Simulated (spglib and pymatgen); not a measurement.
Data:

```cif
data_Al2Pt2Ti2
_chemical_formula_sum 'Ti2 Al2 Pt2'
_space_group_name_H-M_alt 'P 1'
_space_group_IT_number 1
_cell_length_a 4.41685
_cell_length_b 4.41685
_cell_length_c 5.40771
_cell_angle_alpha 90.000
_cell_angle_beta 90.000
_cell_angle_gamma 120.000
loop_
_space_group_symop_operation_xyz
  'x, y, z'
loop_
_atom_site_label
_atom_site_type_symbol
_atom_site_fract_x
_atom_site_fract_y
_atom_site_fract_z
_atom_site_occupancy
Ti1 Ti 0.00000 0.00000 0.00000 1
Ti2 Ti 0.00000 0.00000 0.50000 1
Al1 Al 0.33333 0.66667 0.25000 1
Al2 Al 0.66667 0.33333 0.75000 1
Pt1 Pt 0.66667 0.33333 0.25000 1
Pt2 Pt 0.33333 0.66667 0.75000 1
```

Determine the space group and list the independent atoms.

Hexagonal, point group 6/mmm, Pearson symbol hP6; the primitive cell holds 6 atoms. Sites, in one of the equivalent choices of origin:

Space group P6₃/mmc (No. 194); a = b = 4.4168 Å, c = 5.4077 Å, α = β = 90.00°, γ = 120.00°

```tsv
atom	site	symmetry	x	y	z
Ti	2a	-3m.	0.0000	0.0000	0.0000
Al	2c	-6m2	0.3333	0.6667	0.2500
Pt	2d	-6m2	0.6667	0.3333	0.2500
```

Coordinates from mp-570713 of the Materials Project (computed, not measured). Analysis: spglib and pymatgen, 0.01 Å.
